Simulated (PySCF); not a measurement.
Gas-phase reaction: 2 SiCl3NH2 + 2 SiCl = N2 + 4 SiHCl2

Computed with PySCF (xtb for GFN2) and rigid-rotor harmonic-oscillator thermochemistry at 1 bar. † marks an energy on the PBE0/def2-TZVP geometry and frequencies; other levels use their own. MP2 freezes the core. Open shells (unrestricted): SiCl (multiplicity 2, electronic degeneracy 4), SiHCl2 (multiplicity 2); the rest are closed-shell singlets. GFN2 has no spin-polarisation term. Spin-orbit splitting is ignored; it lowers the true energy and changes the entropy of SiCl. SiCl3NH2, SiHCl2: computed as isolated molecules; such fragments, hydroxides, amides, oligomers or adducts are transient or little studied in the gas. MP2 isn't extrapolated to the basis-set limit; its ΔH°(298 K) is 245.4 kJ in def2-SVP and 290.4 kJ in def2-TZVPP. The harmonic model lacks anharmonicity and excited electronic states, which grow with temperature; levels with a mode under 35 cm⁻¹ are left out. Internal rotation in SiCl3NH2 is treated as a harmonic vibration of one conformer, which makes the entropy rough.

ΔH° and ΔS° at 298 K: BLYP/def2-TZVP† 225 kJ, 181 J/K; GFN2-xTB 341 kJ, 175 J/K; MP2/def2-SVP† 245 kJ, 181 J/K; PBE0/def2-QZVP† 283 kJ, 181 J/K; PBE0/def2-SVP† 281 kJ, 181 J/K; ωB97M-V/def2-TZVP† 326 kJ, 181 J/K.

Question: With the heat capacities included, give log10 K (1 bar) at 600, 1000, 1200, 1800, 2000 K from BLYP/def2-TZVP†, GFN2-xTB, MP2/def2-SVP†, PBE0/def2-QZVP†, PBE0/def2-SVP†, ωB97M-V/def2-TZVP†.

Answer: 
```tsv
T (K)	BLYP/def2-TZVP†	GFN2-xTB	MP2/def2-SVP†	PBE0/def2-QZVP†	PBE0/def2-SVP†	ωB97M-V/def2-TZVP†
600	-10.2	-20.7	-12.1	-15.4	-15.2	-19.1
1000	-2.7	-9.0	-3.8	-5.7	-5.6	-8.0
1200	-0.8	-6.1	-1.7	-3.4	-3.3	-5.2
1800	2.3	-1.3	1.7	0.5	0.6	-0.7
2000	2.9	-0.4	2.3	1.3	1.4	0.2
```
